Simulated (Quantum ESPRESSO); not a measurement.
# BaHfO3(001), BaO on both faces: a series in the number of cells, part 11 of 16

Aim: how the results for BaHfO3(001), BaO on both faces change with the number of cells.

Quantum ESPRESSO 7.5; plane-wave DFT, PBE, GBRV ultrasoft pseudopotentials.

So far. Step 13 (Relaxation with pw.x, 2 cells): The relaxation lowers the energy by 12 meV an atom. Step 17 (Relaxing the ions, 3 cells): The relaxation lowers the energy by 9 meV an atom.

### 20. Relaxing the ions, 3 cells: field 0.1 V/Å

Input file m2.r1.in:

```
&control
  prefix = 'm2.r1'
  outdir = './out'
  pseudo_dir = './pseudo'
  nstep = 90
  forc_conv_thr = 6e-05
  calculation = 'relax'
  tefield = .true.
  dipfield = .true.
  etot_conv_thr = 1e-07
/
&system
  ibrav = 0
  nat = 17
  ntyp = 3
  ecutwfc = 40
  ecutrho = 200
  occupations = 'fixed'
  edir = 3
  emaxpos = 0.97
  eopreg = 0.04
  eamp = 0.00194469
/
&electrons
  conv_thr = 1e-10
  mixing_beta = 0.4
  electron_maxstep = 120
/
&ions
/
ATOMIC_SPECIES
  Ba  137.3270  ba_pbe_v1.uspp.F.UPF
  O   15.9990  o_pbe_v1.2.uspp.F.UPF
  Hf  178.4900  hf_pbe_v1.uspp.F.UPF
CELL_PARAMETERS angstrom
  4.20402568300000 0.00000000000000 0.00000000000000
  0.00000000000000 4.20402568300000 0.00000000000000
  0.00000000000000 0.00000000000000 28.62741298423810
ATOMIC_POSITIONS crystal
  Ba  0.000000000000 0.000000000000 0.284145957600
  O   0.500000000000 0.500000000000 0.279916566400
  Hf  0.500000000000 0.500000000000 0.351353002400
  O   0.500000000000 0.000000000000 0.352297163200
  O   0.000000000000 0.500000000000 0.352297163200
  Ba  0.000000000000 0.000000000000 0.427373167300
  O   0.500000000000 0.500000000000 0.426564194500
  Hf  0.500000000000 0.500000000000 0.500000000000
  O   0.500000000000 0.000000000000 0.500000000000
  O   0.000000000000 0.500000000000 0.500000000000
  Ba  0.000000000000 0.000000000000 0.572626832700
  O   0.500000000000 0.500000000000 0.573435805500
  Hf  0.500000000000 0.500000000000 0.648646997600
  O   0.500000000000 0.000000000000 0.647702836800
  O   0.000000000000 0.500000000000 0.647702836800
  Ba  0.000000000000 0.000000000000 0.715854042400
  O   0.500000000000 0.500000000000 0.720083433600
K_POINTS automatic
  4 4 1 0 0 0
```

The run is started by

```bash
OMP_NUM_THREADS=1 mpirun -n 8 pw.x -nk 1 -in m2.r1.in > m2.r1.out
```

Output:

```text
[banner, memory and clock lines left out]
Program PWSCF v.7.5 starts
[...]
number of electrons       =       136.00
     number of Kohn-Sham states=           68
     kinetic-energy cutoff     =      40.0000  Ry
     charge density cutoff     =     200.0000  Ry
[...]
number of k points=    10
[...]
Dense  grid:   162935 G-vectors     FFT dimensions: (  36,  36, 243)
[...]
negative rho (up, down):  7.340E-01 0.000E+00
[...]
Starting wfcs are  131 randomized atomic wfcs
[...]
negative rho (up, down):  6.957E-01 0.000E+00
[...]
estimated scf accuracy    <      96.87154684 Ry
[...]
negative rho (up, down):  6.612E-01 0.000E+00
[...]
estimated scf accuracy    <   31921.34684711 Ry
[...]
negative rho (up, down):  6.310E-01 0.000E+00
[...]
estimated scf accuracy    <    9880.73300201 Ry
[...]
negative rho (up, down):  6.289E-01 0.000E+00
[...]
estimated scf accuracy    <    2267.35168949 Ry
[...]
negative rho (up, down):  6.346E-01 0.000E+00
[...]
estimated scf accuracy    <      64.64925919 Ry
[...]
negative rho (up, down):  6.363E-01 0.000E+00
[...]
estimated scf accuracy    <       7.39478535 Ry
[...]
negative rho (up, down):  6.481E-01 0.000E+00
[...]
estimated scf accuracy    <       5.42965262 Ry
[...]
negative rho (up, down):  6.590E-01 0.000E+00
[...]
estimated scf accuracy    <       2.24459968 Ry
[...]
negative rho (up, down):  6.622E-01 0.000E+00
[...]
estimated scf accuracy    <       1.61710461 Ry
[...]
negative rho (up, down):  6.656E-01 0.000E+00
[...]
estimated scf accuracy    <       2.33955635 Ry
[...]
negative rho (up, down):  6.777E-01 0.000E+00
[...]
estimated scf accuracy    <       2.12476169 Ry
[...]
negative rho (up, down):  6.892E-01 0.000E+00
[...]
estimated scf accuracy    <       1.19593667 Ry
[...]
negative rho (up, down):  6.869E-01 0.000E+00
[...]
estimated scf accuracy    <       0.36620061 Ry
[...]
negative rho (up, down):  6.914E-01 0.000E+00
[...]
estimated scf accuracy    <       0.17346405 Ry
[...]
negative rho (up, down):  6.944E-01 0.000E+00
[...]
estimated scf accuracy    <       0.07986111 Ry
[...]
negative rho (up, down):  6.959E-01 0.000E+00
[...]
estimated scf accuracy    <       0.04082813 Ry
[...]
negative rho (up, down):  7.088E-01 0.000E+00
[...]
estimated scf accuracy    <       0.02306370 Ry
[...]
negative rho (up, down):  7.034E-01 0.000E+00
[...]
estimated scf accuracy    <       0.00292059 Ry
[...]
negative rho (up, down):  6.963E-01 0.000E+00
[...]
estimated scf accuracy    <       0.00044835 Ry
[...]
negative rho (up, down):  6.959E-01 0.000E+00
[...]
estimated scf accuracy    <       0.00015360 Ry
[...]
negative rho (up, down):  6.959E-01 0.000E+00
[...]
estimated scf accuracy    <       0.00002486 Ry
[...]
negative rho (up, down):  6.959E-01 0.000E+00
[...]
estimated scf accuracy    <       0.00001069 Ry
[...]
negative rho (up, down):  6.959E-01 0.000E+00
[...]
estimated scf accuracy    <       0.00000105 Ry
[...]
negative rho (up, down):  6.959E-01 0.000E+00
[...]
estimated scf accuracy    <       0.00000159 Ry
[...]
negative rho (up, down):  6.959E-01 0.000E+00
[...]
estimated scf accuracy    <       0.00000028 Ry
[...]
negative rho (up, down):  6.959E-01 0.000E+00
[...]
estimated scf accuracy    <       0.00000014 Ry
[...]
negative rho (up, down):  6.959E-01 0.000E+00
[...]
estimated scf accuracy    <       0.00000004 Ry
[...]
negative rho (up, down):  6.959E-01 0.000E+00
[...]
estimated scf accuracy    <       0.00000002 Ry
[...]
negative rho (up, down):  6.959E-01 0.000E+00
[...]
estimated scf accuracy    <          3.2E-09 Ry
[...]
negative rho (up, down):  6.959E-01 0.000E+00
[...]
estimated scf accuracy    <          1.3E-10 Ry
[...]
negative rho (up, down):  6.959E-01 0.000E+00
[...]
highest occupied level (ev):     3.2952
!    total energy              =   -1083.55365135 Ry
     estimated scf accuracy    <          5.6E-11 Ry
[...]
one-electron contribution =   -8679.83953946 Ry
     hartree contribution      =    4387.75930700 Ry
     xc contribution           =    -412.12594569 Ry
     ewald contribution        =    3620.65322381 Ry
     electric field correction =      -0.00069701 Ry
     convergence has been achieved in  31 iterations
     negative rho (up, down):  6.959E-01 0.000E+00
[...]
Total force =     0.012122     Total SCF correction =     0.000022
[...]
negative rho (up, down):  6.959E-01 0.000E+00
[...]
negative rho (up, down):  6.959E-01 0.000E+00
[...]
estimated scf accuracy    <       0.00002237 Ry
[...]
negative rho (up, down):  6.959E-01 0.000E+00
[...]
estimated scf accuracy    <       0.00000758 Ry
[...]
negative rho (up, down):  6.959E-01 0.000E+00
[...]
estimated scf accuracy    <       0.00000106 Ry
[...]
negative rho (up, down):  6.959E-01 0.000E+00
[...]
estimated scf accuracy    <       0.00000028 Ry
[...]
negative rho (up, down):  6.959E-01 0.000E+00
[...]
estimated scf accuracy    <       0.00000004 Ry
[...]
negative rho (up, down):  6.959E-01 0.000E+00
[...]
estimated scf accuracy    <       0.00000002 Ry
[...]
negative rho (up, down):  6.959E-01 0.000E+00
[...]
estimated scf accuracy    <          5.0E-09 Ry
[...]
negative rho (up, down):  6.959E-01 0.000E+00
[...]
estimated scf accuracy    <          1.3E-09 Ry
[...]
negative rho (up, down):  6.959E-01 0.000E+00
[...]
highest occupied level (ev):     3.2402
!    total energy              =   -1083.55373453 Ry
     estimated scf accuracy    <          8.1E-11 Ry
[...]
one-electron contribution =   -8679.83050433 Ry
     hartree contribution      =    4387.75669073 Ry
     xc contribution           =    -412.12608038 Ry
     ewald contribution        =    3620.64693462 Ry
     electric field correction =      -0.00077516 Ry
     convergence has been achieved in   9 iterations
     negative rho (up, down):  6.959E-01 0.000E+00
[...]
Total force =     0.002554     Total SCF correction =     0.000039
[...]
negative rho (up, down):  6.959E-01 0.000E+00
[...]
negative rho (up, down):  6.959E-01 0.000E+00
[...]
estimated scf accuracy    <       0.00000355 Ry
[...]
negative rho (up, down):  6.959E-01 0.000E+00
[...]
estimated scf accuracy    <       0.00000220 Ry
[...]
negative rho (up, down):  6.959E-01 0.000E+00
[...]
estimated scf accuracy    <       0.00000006 Ry
[...]
negative rho (up, down):  6.959E-01 0.000E+00
[...]
estimated scf accuracy    <       0.00000002 Ry
[...]
negative rho (up, down):  6.959E-01 0.000E+00
[...]
estimated scf accuracy    <          2.1E-09 Ry
[...]
negative rho (up, down):  6.959E-01 0.000E+00
[...]
estimated scf accuracy    <          1.1E-09 Ry
[...]
negative rho (up, down):  6.959E-01 0.000E+00
[...]
estimated scf accuracy    <          4.8E-10 Ry
[...]
negative rho (up, down):  6.959E-01 0.000E+00
[...]
estimated scf accuracy    <          2.3E-11 Ry
[...]
negative rho (up, down):  6.959E-01 0.000E+00
[...]
highest occupied level (ev):     3.2366
!    total energy              =   -1083.55374077 Ry
     estimated scf accuracy    <          5.0E-12 Ry
[...]
one-electron contribution =   -8679.82580441 Ry
     hartree contribution      =    4387.75448115 Ry
     xc contribution           =    -412.12607173 Ry
     ewald contribution        =    3620.64444276 Ry
     electric field correction =      -0.00078854 Ry
     convergence has been achieved in   9 iterations
     negative rho (up, down):  6.959E-01 0.000E+00
[...]
Total force =     0.001884     Total SCF correction =     0.000011
[...]
negative rho (up, down):  6.959E-01 0.000E+00
[...]
negative rho (up, down):  6.959E-01 0.000E+00
[...]
estimated scf accuracy    <       0.00000467 Ry
[...]
negative rho (up, down):  6.959E-01 0.000E+00
[...]
estimated scf accuracy    <       0.00000276 Ry
[...]
negative rho (up, down):  6.959E-01 0.000E+00
[...]
estimated scf accuracy    <       0.00000006 Ry
[...]
negative rho (up, down):  6.959E-01 0.000E+00
[...]
estimated scf accuracy    <       0.00000003 Ry
[...]
negative rho (up, down):  6.959E-01 0.000E+00
[...]
estimated scf accuracy    <          2.1E-09 Ry
[...]
negative rho (up, down):  6.959E-01 0.000E+00
[...]
estimated scf accuracy    <          1.6E-09 Ry
[...]
negative rho (up, down):  6.959E-01 0.000E+00
[...]
estimated scf accuracy    <          8.1E-11 Ry
[...]
negative rho (up, down):  6.959E-01 0.000E+00
[...]
highest occupied level (ev):     3.2357
!    total energy              =   -1083.55374544 Ry
     estimated scf accuracy    <          9.0E-12 Ry
[...]
one-electron contribution =   -8679.81752520 Ry
     hartree contribution      =    4387.75047579 Ry
     xc contribution           =    -412.12604244 Ry
     ewald contribution        =    3620.64014230 Ry
     electric field correction =      -0.00079590 Ry
     convergence has been achieved in   8 iterations
     negative rho (up, down):  6.959E-01 0.000E+00
[...]
Total force =     0.001641     Total SCF correction =     0.000008
[...]
negative rho (up, down):  6.959E-01 0.000E+00
[...]
negative rho (up, down):  6.959E-01 0.000E+00
[...]
estimated scf accuracy    <       0.00001182 Ry
[...]
negative rho (up, down):  6.959E-01 0.000E+00
[...]
estimated scf accuracy    <       0.00000731 Ry
[...]
negative rho (up, down):  6.959E-01 0.000E+00
[...]
estimated scf accuracy    <       0.00000016 Ry
[...]
negative rho (up, down):  6.959E-01 0.000E+00
[...]
estimated scf accuracy    <       0.00000010 Ry
[...]
negative rho (up, down):  6.959E-01 0.000E+00
[...]
estimated scf accuracy    <          8.5E-09 Ry
[...]
negative rho (up, down):  6.959E-01 0.000E+00
[...]
estimated scf accuracy    <          5.2E-09 Ry
[...]
negative rho (up, down):  6.959E-01 0.000E+00
[...]
estimated scf accuracy    <          2.7E-10 Ry
[...]
negative rho (up, down):  6.959E-01 0.000E+00
[...]
estimated scf accuracy    <          5.6E-11 Ry
[...]
negative rho (up, down):  6.959E-01 0.000E+00
[...]
estimated scf accuracy    <          1.7E-11 Ry
[...]
negative rho (up, down):  6.959E-01 0.000E+00
[...]
highest occupied level (ev):     3.2354
!    total energy              =   -1083.55375026 Ry
     estimated scf accuracy    <          2.5E-12 Ry
[...]
one-electron contribution =   -8679.80260682 Ry
     hartree contribution      =    4387.74335842 Ry
     xc contribution           =    -412.12599052 Ry
     ewald contribution        =    3620.63229073 Ry
     electric field correction =      -0.00080208 Ry
     convergence has been achieved in  10 iterations
     negative rho (up, down):  6.959E-01 0.000E+00
[...]
Total force =     0.001159     Total SCF correction =     0.000007
[...]
negative rho (up, down):  6.959E-01 0.000E+00
[...]
negative rho (up, down):  6.959E-01 0.000E+00
[...]
estimated scf accuracy    <       0.00000916 Ry
[...]
negative rho (up, down):  6.959E-01 0.000E+00
[...]
estimated scf accuracy    <       0.00000600 Ry
[...]
negative rho (up, down):  6.959E-01 0.000E+00
[...]
estimated scf accuracy    <       0.00000014 Ry
[...]
negative rho (up, down):  6.959E-01 0.000E+00
[...]
estimated scf accuracy    <       0.00000010 Ry
[...]
negative rho (up, down):  6.959E-01 0.000E+00
[...]
estimated scf accuracy    <          4.6E-09 Ry
[...]
negative rho (up, down):  6.959E-01 0.000E+00
[...]
estimated scf accuracy    <          5.2E-09 Ry
[...]
negative rho (up, down):  6.959E-01 0.000E+00
[...]
estimated scf accuracy    <          3.2E-10 Ry
[...]
negative rho (up, down):  6.959E-01 0.000E+00
[...]
estimated scf accuracy    <          7.0E-11 Ry
[...]
negative rho (up, down):  6.959E-01 0.000E+00
[...]
estimated scf accuracy    <          1.2E-11 Ry
[...]
negative rho (up, down):  6.959E-01 0.000E+00
[...]
Computed dipole along edir(3) :
        Dipole                0.2818 Ry au,          0.7163 Debye
        Dipole field          0.0010 Ry au,
        E field amplitude [Ha a.u.]:  1.9447E-03
        Potential amp.        0.0943 Ry
        Total length         51.9341 bohr
[...]
```

Wall time 7.7 min (8 MPI ranks of Arm Neoverse V2, shared host); peak memory 1.9 GiB.

Step by step:

```
step  energy less that of the first step (eV)  largest force (eV/Å)
   1                                   0.0000                0.1242
   2                                  -0.0011                0.0342
   3                                  -0.0012                0.0250
   4                                  -0.0013                0.0186
   5                                  -0.0013                0.0141
   6                                  -0.0014                0.0079
   7                                  -0.0014                0.0045
   8                                  -0.0014                0.0023
   9                                  -0.0014                0.0016
  10                                  -0.0014                0.0012
```

Numbers from this step:

- free energy: -14742.4998 eV
- dipole along the normal: 0.1485 e·Å
- valence top, on the run's zero: 3.236 eV

[end of part 11 of 16]

[Logs are printed without paths, hosts, clocks, repeated set-up lines and the standing remarks that a program may print on its own settings, such as how far it seeks lower states.]

[Hosts, paths, dates, database ids (printed as entryN), source tags and the programs' standing remarks are cut or masked in the printed files.]

[Maps of the electrostatic potential energy from the unnamed code leave out the sawtooth potential of an applied field or a dipole correction, so their vacuum need not be flat; planar profiles and work functions include it.]
